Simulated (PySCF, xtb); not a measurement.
C₂H₆AlF₂N, SMILES C[N](C)[Al]([F])[F].

GFN2-xTB in xtb at its own geometry gives an orbital gap of 2.54 eV and a dipole moment of 3.01 D.

Coordinates come from a B3LYP-D3(BJ)/def2-SVP optimisation. The structure was generated by enumeration; whether it is a known compound was not checked. The values are those of a single conformer.

Q: What does ωB97X/def2-TZVP (PySCF) give? (The exact figures need the calculation; the answer reports its results.)

A: gap 10.50 eV (levels -9.19 and 1.32 eV), dipole 2.32 D.
